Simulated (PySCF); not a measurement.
Gas-phase reaction: SnO + 2 FO ⇌ SnF2 + O3

Method: PySCF energies plus ideal-gas RRHO corrections (1 bar). † marks an energy on the PBE0/def2-TZVP geometry and frequencies. MP2 and CCSD(T) freeze the core. Open shells (unrestricted): FO (multiplicity 2); the rest are closed-shell singlets. Spin-orbit splitting is ignored; it lowers the true energy and changes the entropy of FO. B3LYP is the form with VWN-RPA correlation. Sn: scalar-relativistic def2 core potential, no spin-orbit coupling. MP2 isn't extrapolated to the basis-set limit. CCSD(T) isn't extrapolated to the basis-set limit. Strong static correlation: O3. Warning, large T1 diagnostic: O3, SnO (CCSD(T)/def2-TZVPP†).

```
level                ΔH°(298 K), kJ
-------------------  --------------
B3LYP/def2-TZVP†                [?]
CCSD(T)/def2-TZVPP†             [?]
M06-2X/def2-TZVP†              -607
MP2/def2-SVP†                  -652
MP2/def2-TZVPP†                -678
PBE0/def2-SVP†                 -580
r2SCAN/def2-TZVP†              -604
LDA/def2-TZVP†                  [?]
ωB97M-V/def2-TZVP†              [?]
```

Question: Some entries are withheld; supply them.

Answer: 
- B3LYP/def2-TZVP†, ΔH°(298 K), kJ: -578
- CCSD(T)/def2-TZVPP†, ΔH°(298 K), kJ: -590
- LDA/def2-TZVP†, ΔH°(298 K), kJ: -704
- ωB97M-V/def2-TZVP†, ΔH°(298 K), kJ: -593
